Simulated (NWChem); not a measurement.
System: C3H7O2, doublet; SMILES [O]CCOC

```xyz
12

C      0.5732     1.9362     0.1738
O     -0.5173     1.2121    -0.3087
C     -0.6732    -0.0555     0.2538
C      0.2479    -1.1025    -0.3843
O      0.1338    -2.3389     0.1352
H      0.5154     2.0857     1.2699
H      1.5466     1.4566    -0.0508
H      0.5629     2.9211    -0.3136
H     -1.7172    -0.3600     0.0800
H     -0.5070    -0.0491     1.3495
H      0.1592    -1.0847    -1.4948
H      1.3144    -0.8178    -0.1991
```
Atoms are numbered in this order, from 1.

Computed with NWChem. Spin-unrestricted. Coordinates come from a PBE0/def2-SVP, spin-unrestricted optimisation. Not confirmed as a minimum by frequencies. No stability test was run on the SCF state. Fermi-contact couplings, non-relativistic, static geometry.

```csv
level,A(iso) 13C atom 3 (MHz),A(iso) 13C atom 4 (MHz),A(iso) 17O atom 5 (MHz),A(iso) 1H atom 7 (MHz),A(iso) 1H atom 11 (MHz),A(iso) 1H atom 12 (MHz),<S²>
BHandHLYP/IGLO-II,3.9,-47.3,-70.0,2.4,83.7,239,0.756
UHF/IGLO-II,4.2,-69.0,-111.0,0.9,73.7,195,0.760
TPSSh/pcJ-1,11.1,-43.7,-42.4,9.2,66.0,301,0.754
```
